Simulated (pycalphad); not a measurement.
An equivalent pycalphad script:

```python
from pycalphad import Database, equilibrium, calculate, variables as v
import numpy as np
db = Database('COST507.tdb')
comps = ['SN', 'ZN', 'VA']
phases = ['BCT_A5', 'HCP_ZN', 'LIQUID']
eq = equilibrium(db, comps, phases, {v.X('ZN'): 0.92, v.T: np.arange(900, 299, -10), v.P: 101325, v.N: 1}, output=['HM', 'SM'])
```

Computed with pycalphad from the COST 507 light-alloy database (1999), at 1 atm. The database dates from 1999; later assessments differ in places, in temperatures and in the compounds included. Amounts are mole fractions of atoms.

Results at three of the temperatures:

```
T = 810.00 K, P = 101325 Pa, N = 1 mol of atoms
G = -45094 J/mol, H = 23100 J/mol, S = 84.19 J/(mol K)  (SER reference)
chemical potentials (J/mol): Sn -64743, Zn -43385
phase             fraction      x(Sn)      x(Zn)
LIQUID              1.0000     0.0800     0.9200
```

```
T = 760.00 K, P = 101325 Pa, N = 1 mol of atoms
G = -40932 J/mol, H = 21575 J/mol, S = 82.25 J/(mol K)  (SER reference)
chemical potentials (J/mol): Sn -58572, Zn -39398
phase             fraction      x(Sn)      x(Zn)
LIQUID              1.0000     0.0800     0.9200
```

```
T = 460.00 K, P = 101325 Pa, N = 1 mol of atoms
G = -20482 J/mol, H = 4273 J/mol, S = 53.81 J/(mol K)  (SER reference)
chemical potentials (J/mol): Sn -24612, Zn -20123
phase             fraction      x(Sn)      x(Zn)
HCP_ZN              0.9199   0.000373     0.9996
BCT_A5              0.0801     0.9945     0.0055
```

Changes of the phase set, refined by bisection:

| T (°C) | phases above | phases below |
|---|---|---|
| 389.5 | liquid | hcp (Zn) + liquid |
| 198.5 | hcp (Zn) + liquid | bct (Sn) + hcp (Zn) |

HCP_ZN is hcp (Zn); BCT_A5 is bct (Sn).
